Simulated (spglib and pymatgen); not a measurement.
Simulated powder pattern, Cu Kα, λ = 1.54184 Å (kinematic, ideal powder, no thermal factors, no anomalous dispersion; the 14 strongest lines at most, above 1 %, up to 2θ = 90°):

| 2θ (°) | I/Imax (%) |
|---|---|
| 25.51 | 13 |
| 26.39 | 13 |
| 28.78 | 100 |
| 37.03 | 37 |
| 40.04 | 7.9 |
| 44.97 | 26 |
| 48.08 | 12 |
| 52.89 | 12 |
| 54.27 | 17 |
| 59.61 | 8.9 |
| 60.94 | 11 |
| 61.77 | 13 |
| 73.05 | 14 |
| 77.68 | 8.3 |

**Question.** Pick the candidate that matches the pattern.
A. Eu2H3Cl, P-3m1 (No. 164), a = b = 4.0318 Å, c = 6.7550 Å, α = β = 90.00°, γ = 120.00°
B. ErHCl, R-3m, hexagonal axes (No. 166), a = b = 3.6972 Å, c = 27.6614 Å, α = β = 90.00°, γ = 120.00°
C. EuH3Pd, Pm-3m (No. 221), a = b = c = 3.7912 Å, α = β = γ = 90.00°
D. LuHCl, R-3m, hexagonal axes (No. 166), a = b = 3.6248 Å, c = 27.5237 Å, α = β = 90.00°, γ = 120.00°

**Answer.** A, Eu2H3Cl, P-3m1 (No. 164), a = b = 4.0318 Å, c = 6.7550 Å, α = β = 90.00°, γ = 120.00°

Other candidates: ErHCl, DFT-relaxed, Materials Project mp-24051; LuHCl, DFT-relaxed, Materials Project mp-23896; EuH3Pd, DFT-relaxed, Materials Project mp-644246.

The structure is the DFT-relaxed one (GGA, GGA+U or r2SCAN) of Materials Project entry mp-1018693. (spglib and pymatgen; tolerance 0.01 Å.)
